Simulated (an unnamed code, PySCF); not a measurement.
Gas-phase reaction (SMILES): CC(C)=O → C[C]=O + [CH3] (CH3); the C-C bond at the site shown breaks (other sites are not compared here).

Each molecule is optimised on its own at B3LYP-D3(BJ)/def2-TZVP (unnamed code). Correlated levels leave the core frozen unless marked. UHF or UKS for open shells. No spin-orbit coupling. No relativistic terms. CBS(X,Y): correlation extrapolated as X^-3; Hartree-Fock from the larger set. The bracket is a focal-point correction in the basis named. Thermal terms are rigid-rotor harmonic-oscillator values from B3LYP-D3(BJ) frequencies (PySCF) at 298.15 K and 1 atm. 1 Eh = 627.5095 kcal/mol.

```
species      E, RI-MP2/CBS(cc-pVTZ,cc-pVQZ)+[CCSD(T)-MP2]/cc-pVTZ (unnamed code) (Eh)  E, wB97M-V/def2-TZVPD (unnamed code) (Eh)  H - E (Eh)
-----------  ------------------------------------------------------------------  -----------------------------------  ----------
CC(C)=O                                                              -192.93672                           -193.14316     0.08966
C[C]=O                                                               -153.01226                           -153.18233     0.04793
[CH3] (CH3)                                                           -39.78133                            -39.81778     0.03371
```

Problem. Work out ΔE and ΔH at 298.15 K at the first level, then ΔH at the second.

Solution. 
1. ΔE = [(-153.01226) + (-39.78133)] - [(-192.93672)] = 0.14313 Eh = 89.8 kcal/mol at RI-MP2/CBS(cc-pVTZ,cc-pVQZ)+[CCSD(T)-MP2]/cc-pVTZ.
2. The terms H - E add up to -0.00802 Eh, so ΔH = (0.14313 + (-0.00802))×627.5095 = 84.8 kcal/mol.
3. At wB97M-V/def2-TZVPD the same steps give ΔE = 89.8 and ΔH = 84.7 kcal/mol, a shift of -0.1 from the first level.
4. Tabulated enthalpies of formation (CC(C)=O -51.6 kcal/mol, ATcT 1.112; C[C]=O -2.3 kcal/mol, ATcT 1.112; [CH3] (CH3) 35.0 kcal/mol, ATcT 1.112) give ΔH = 84.3, so the errors are +0.5 and +0.4 kcal/mol; the tables hold anharmonic motion, scalar relativity, spin-orbit effects, which both levels lack, and core correlation, which the frozen-core level lacks.
